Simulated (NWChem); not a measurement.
System: C₄H₇N; SMILES C#CCCN

```xyz
12

C      0.5586    -2.2121    -0.1038
C     -0.1476    -1.2432     0.0726
C     -0.9711    -0.0546     0.2666
C     -0.3788     1.1968    -0.3834
N      0.8735     1.5513     0.2465
H      1.1734    -3.0801    -0.2536
H     -1.0868     0.1303     1.3480
H     -1.9784    -0.2437    -0.1408
H     -0.3179     1.0207    -1.4789
H     -1.0951     2.0228    -0.2387
H      1.2771     2.3734    -0.1965
H      1.5466     0.7954     0.1229
```
Atoms are numbered in this order, from 1.

All runs: NWChem. Medium grid unless said otherwise, to which SCAN and Minnesota functionals are sensitive. Coordinates come from a PBE0/def2-SVP optimisation.

Task: Among these, which level gives the highest value of “highest occupied level (eV)”?
(A) M06-2X/def2-TZVP
(B) PBE/def2-TZVP
(C) B3LYP/def2-TZVP
(D) TPSSh/def2-TZVP

Result: B, PBE/def2-TZVP. Values: M06-2X/def2-TZVP -8.44; B3LYP/def2-TZVP -6.73; TPSSh/def2-TZVP -6.17; PBE/def2-TZVP -5.47
